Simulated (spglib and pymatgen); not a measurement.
**VAg(SO$_{4}$)$_{2}$ structure problem**

```cif
data_Ag2O16S4V2
_chemical_formula_sum 'V2 Ag2 S4 O16'
_space_group_name_H-M_alt 'C2/m'
_space_group_IT_number 12
_space_group_name_Hall '-C 2y'
_cell_length_a 8.20685
_cell_length_b 5.25025
_cell_length_c 7.43785
_cell_angle_alpha 90.000
_cell_angle_beta 91.458
_cell_angle_gamma 90.000
loop_
_space_group_symop_operation_xyz
  'x, y, z'
  '-x, -y, -z'
  '-x, y, -z'
  'x, -y, z'
  'x+1/2, y+1/2, z'
  '-x+1/2, -y+1/2, -z'
  '-x+1/2, y+1/2, -z'
  'x+1/2, -y+1/2, z'
loop_
_atom_site_label
_atom_site_type_symbol
_atom_site_symmetry_multiplicity
_atom_site_Wyckoff_symbol
_atom_site_fract_x
_atom_site_fract_y
_atom_site_fract_z
_atom_site_occupancy
V1 V 2 a 0.00000 0.00000 0.00000 1
Ag1 Ag 2 c 0.50000 0.50000 0.50000 1
S1 S 4 i 0.36229 0.00000 0.21513 1
O1 O 4 i 0.29249 0.00000 0.39224 1
O2 O 8 j 0.47084 0.23189 0.19581 1
O3 O 4 i 0.24235 0.00000 0.06275 1
```

### Question
List the strongest reflections for neutron radiation (λ = 1.5401 Å).

### Answer
Simulated powder pattern, neutron, λ = 1.5401 Å (kinematic, ideal powder, no thermal factors, coherent scattering alone; the 30 strongest lines at most, above 1 %, up to 2θ = 90°):

| 2θ (°) | d (Å) | I/Imax (%) | hkl |
|---|---|---|---|
| 23.23 | 3.824 | 24 | (-1 1 1) |
| 23.52 | 3.778 | 87 | (111) |
| 24.49 | 3.631 | 31 | (-2 0 1) |
| 32.04 | 2.790 | 26 | (-2 0 2) |
| 38.75 | 2.321 | 28 | (-3 1 1) |
| 40.76 | 2.211 | 100 | (220) |
| 41.98 | 2.150 | 26 | (113) |
| 42.06 | 2.146 | 27 | (-2 0 3) |
| 42.09 | 2.144 | 54 | (022) |
| 43.07 | 2.098 | 44 | (203) |
| 44.10 | 2.051 | 36 | (400) |
| 47.50 | 1.912 | 25 | (-2 2 2) |
| 52.10 | 1.753 | 29 | (-3 1 3) |
| 53.54 | 1.710 | 26 | (-2 0 4) |
| 58.63 | 1.573 | 30 | (421) |
| 62.09 | 1.493 | 34 | (-4 2 2) |
| 63.11 | 1.471 | 39 | (422) |
| 66.48 | 1.405 | 28 | (133) |
| 71.84 | 1.313 | 43 | (040) |
| 74.33 | 1.275 | 24 | (-3 3 3) |
| 76.64 | 1.242 | 31 | (-2 2 5) |
| 77.37 | 1.232 | 22 | (-4 2 4) |
| 77.80 | 1.226 | 26 | (225) |
| 80.43 | 1.193 | 35 | (621) |
| 81.64 | 1.178 | 27 | (206) |
| 83.13 | 1.161 | 24 | (-6 2 2) |
| 86.90 | 1.120 | 22 | (-2 4 3)+(135) |
| 87.58 | 1.113 | 28 | (243) |
| 88.30 | 1.106 | 24 | (440) |
| 88.31 | 1.105 | 24 | (-4 2 5) |

The structure is the DFT-relaxed one (GGA, GGA+U or r2SCAN) of Materials Project entry mp-1207873. By spglib and pymatgen, symprec 0.01 Å.
